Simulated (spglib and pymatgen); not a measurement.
## Tm$_{2}$(NiB$_{2}$)$_{3}$: one structure

```
Tm2(NiB2)3
1.0
    3.83879    -4.31144     0.00000
    3.83879     4.31144     0.00000
    0.00000     0.00000     3.45213
Tm Ni B
2 3 6
Direct
  0.27707   0.72293   0.00000
  0.72293   0.27707   0.00000
  0.00000   0.00000   0.50000
  0.22651   0.22651   0.00000
  0.77349   0.77349   0.00000
  0.38463   0.08365   0.50000
  0.61537   0.91635   0.50000
  0.08365   0.38463   0.50000
  0.91635   0.61537   0.50000
  0.38707   0.38707   0.50000
  0.61293   0.61293   0.50000
```

Q: Compute the reciprocal basis b1, b2, b3 (a_i·b_j = 2π δ_ij).

A: rows in 1/Å:
```
 0.8184  -0.7287   0.0000
 0.8184   0.7287   0.0000
 0.0000   0.0000   1.8201
```

Zone volume 2.171 Å⁻³.

Q: Reduce the Γ-centred 8×8×14 Monkhorst–Pack mesh by symmetry and time reversal: how many points are left?

A: 168 of 896.

The structure is the DFT-relaxed one (GGA, GGA+U or r2SCAN) of Materials Project entry mp-1102968. Analysis: spglib and pymatgen, 0.01 Å.
